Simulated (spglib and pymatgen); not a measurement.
# HoNiGe: a form to analyse

An unreduced description of a crystal follows.

```yaml
crystal:
  lattice:
    - [0.00000, 0.00000, 7.21123]
    - [6.85939, 0.00000, 0.00000]
    - [6.85939, 4.19042, 7.21123]
  atoms:
    - { symbol: Ge, position: [0.85282, 0.57141, 0.32127] }
    - { symbol: Ge, position: [0.85282, 0.96777, 0.82127] }
    - { symbol: Ge, position: [0.17574, 0.07141, 0.32127] }
    - { symbol: Ge, position: [0.17574, 0.46777, 0.82127] }
    - { symbol: Ho, position: [0.47196, 0.77765, 0.82127] }
    - { symbol: Ho, position: [0.55660, 0.26153, 0.32127] }
    - { symbol: Ho, position: [0.47196, 0.76153, 0.32127] }
    - { symbol: Ho, position: [0.55660, 0.27765, 0.82127] }
    - { symbol: Ni, position: [0.18312, 0.07859, 0.82127] }
    - { symbol: Ni, position: [0.18312, 0.46059, 0.32127] }
    - { symbol: Ni, position: [0.84544, 0.57859, 0.82127] }
    - { symbol: Ni, position: [0.84544, 0.96059, 0.32127] }
```

Determine the space group and list the independent atoms.

Orthorhombic, point group mmm, Pearson symbol oP12; the primitive cell holds 12 atoms. Sites, in one of the equivalent choices of origin:

Space group Pnma (No. 62); a = 6.859 Å, b = 4.190 Å, c = 7.211 Å, α = β = γ = 90.00°

| atom | site | symmetry | x | y | z |
|---|---|---|---|---|---|
| Ho | 4c | .m. | 0.4919 | 0.2500 | 0.2077 |
| Ni | 4c | .m. | 0.1910 | 0.2500 | 0.9188 |
| Ge | 4c | .m. | 0.1982 | 0.7500 | 0.0885 |

The structure is the DFT-relaxed one (GGA, GGA+U or r2SCAN) of Materials Project entry mp-542171. (spglib and pymatgen; tolerance 0.01 Å.)
